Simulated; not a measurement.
Consider N vacancy in Si2N2O (Cmc2_1), charge state +1. Method: PBE, PAW (plane waves to 420 eV).

80-site cell at the relaxed PBE lattice, the Γ point alone, smearing 0.01 eV, spin-restricted, no finite-size correction. Energies are static. The charge state is imposed; whether it is stable for some Fermi level was not computed. Forms of the defect that were not tried may lie lower.

Barriers: single points on a 2×2×2 k-point mesh shifted by half a step at the bands' geometries (they differ from the bands' own by up to 0.15 eV, and are uncertain by about as much).

The step: one N atom jumps into the vacancy from a nearby N site. Atoms about the jump, Cartesian Å from the middle of the jump, before and after:

| atom | x0 | y0 | z0 | x1 | y1 | z1 |
|---|---|---|---|---|---|---|
| N1 | 0.25 | 1.36 | 0.00 | -0.25 | -1.36 | 0.00 |
| Si2 | 0.67 | -0.12 | 0.77 | 0.68 | -0.15 | 0.78 |
| Si3 | -0.58 | -1.23 | -1.63 | -0.65 | -1.24 | -1.68 |
| Si4 | 0.68 | 1.55 | -1.69 | 0.65 | 1.54 | -1.63 |
| N5 | 0.32 | 0.01 | -2.42 | 0.28 | 0.04 | -2.41 |
| O6 | -2.17 | -0.89 | -1.71 | -2.23 | -0.90 | -1.89 |
| O7 | 2.22 | -0.52 | 0.49 | 2.25 | -0.28 | 0.48 |
| N8 | 0.26 | 0.02 | 2.43 | 0.30 | 0.05 | 2.44 |
| Si9 | -0.61 | -2.93 | 0.78 | -0.64 | -2.91 | 0.79 |
| Si10 | -0.66 | 2.65 | 0.78 | -0.60 | 2.65 | 0.76 |
| O11 | -2.23 | 2.31 | 0.53 | -2.15 | 2.26 | 0.49 |
| N12 | -0.21 | -2.74 | -2.41 | -0.25 | -2.75 | -2.44 |
| O13 | 2.27 | 1.86 | -1.90 | 2.24 | 1.89 | -1.71 |
| O14 | -2.19 | -3.06 | 0.48 | -2.22 | -3.20 | 0.52 |
| Si15 | -0.65 | -1.23 | 3.23 | -0.64 | -1.23 | 3.23 |
| N16 | -0.25 | 2.80 | -2.44 | -0.25 | 2.79 | -2.42 |
| O17 | -2.23 | -0.90 | 2.97 | -2.22 | -0.89 | 2.98 |
| N18 | -0.23 | -2.73 | 2.44 | -0.24 | -2.74 | 2.46 |
| Si19 | 0.67 | 1.55 | 3.22 | 0.72 | 1.55 | 3.23 |
| N20 | -0.26 | 2.80 | 2.46 | -0.19 | 2.79 | 2.43 |
| Si21 | -3.79 | -1.23 | -1.64 | -3.83 | -1.23 | -1.67 |

### Question
Where do these atoms stand at the saddle point, and how high is it?

### Answer

```json
[
 {"atom": "N1", "x": "-0.32", "y": "-0.16", "z": "-0.24"},
 {"atom": "Si2", "x": "0.75", "y": "-0.67", "z": "0.93"},
 {"atom": "Si3", "x": "-0.66", "y": "-0.99", "z": "-1.76"},
 {"atom": "Si4", "x": "0.55", "y": "1.52", "z": "-1.63"},
 {"atom": "N5", "x": "0.25", "y": "0.15", "z": "-2.64"},
 {"atom": "O6", "x": "-2.27", "y": "-0.86", "z": "-2.01"},
 {"atom": "O7", "x": "2.31", "y": "-0.56", "z": "0.58"},
 {"atom": "N8", "x": "0.38", "y": "-0.08", "z": "2.51"},
 {"atom": "Si9", "x": "-0.57", "y": "-2.93", "z": "0.86"},
 {"atom": "Si10", "x": "-0.67", "y": "2.70", "z": "0.69"},
 {"atom": "O11", "x": "-2.22", "y": "2.30", "z": "0.45"},
 {"atom": "N12", "x": "-0.22", "y": "-2.62", "z": "-2.34"},
 {"atom": "O13", "x": "2.16", "y": "1.85", "z": "-1.61"},
 {"atom": "O14", "x": "-2.14", "y": "-3.06", "z": "0.49"},
 {"atom": "Si15", "x": "-0.66", "y": "-1.25", "z": "3.29"},
 {"atom": "N16", "x": "-0.24", "y": "2.84", "z": "-2.46"},
 {"atom": "O17", "x": "-2.21", "y": "-0.89", "z": "2.98"},
 {"atom": "N18", "x": "-0.27", "y": "-2.80", "z": "2.55"},
 {"atom": "Si19", "x": "0.72", "y": "1.52", "z": "3.13"},
 {"atom": "N20", "x": "-0.20", "y": "2.77", "z": "2.35"},
 {"atom": "Si21", "x": "-3.83", "y": "-1.21", "z": "-1.70"}
]
```
It lies 4.05 eV above the start and 4.05 eV above the end. The program found a first-order saddle point.
